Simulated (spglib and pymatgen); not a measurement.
Simulated powder pattern, Fe Kα, λ = 1.93735 Å (kinematic, ideal powder, no thermal factors, no anomalous dispersion; the 14 strongest lines at most, above 1 %, up to 2θ = 90°):

```tsv
2θ (°)	I/Imax (%)
15.04	54
28.62	5.0
30.35	28
35.97	100
42.40	58
50.53	14
56.94	41
59.25	6.3
62.33	62
63.14	5.5
65.89	13
69.22	31
78.90	11
84.78	14
```

To which candidate does the pattern belong?
A. CsAsF6, R-3, hexagonal axes (No. 148), a = b = 7.7117 Å, c = 7.8662 Å, α = β = 90.00°, γ = 120.00°
B. Cs(AsRu)2, I4/mmm (No. 139), a = b = 4.0641 Å, c = 14.8009 Å, α = β = γ = 90.00°
C. Cs2NiAs2, Cmcm (No. 63), a = 7.2203 Å, b = 14.6868 Å, c = 6.1237 Å, α = β = γ = 90.00°
D. Cs2As2Pd, Cmcm (No. 63), a = 7.0880 Å, b = 15.2438 Å, c = 6.3818 Å, α = β = γ = 90.00°

B, Cs(AsRu)2, I4/mmm (No. 139), a = b = 4.0641 Å, c = 14.8009 Å, α = β = γ = 90.00°

Other candidates: Cs2NiAs2, DFT-relaxed, Materials Project mp-1206689; Cs2As2Pd, DFT-relaxed, Materials Project mp-8857; CsAsF6, DFT-relaxed, Materials Project mp-9820.

Coordinates from mp-570837 of the Materials Project (computed, not measured). Analysis: spglib and pymatgen, 0.01 Å.
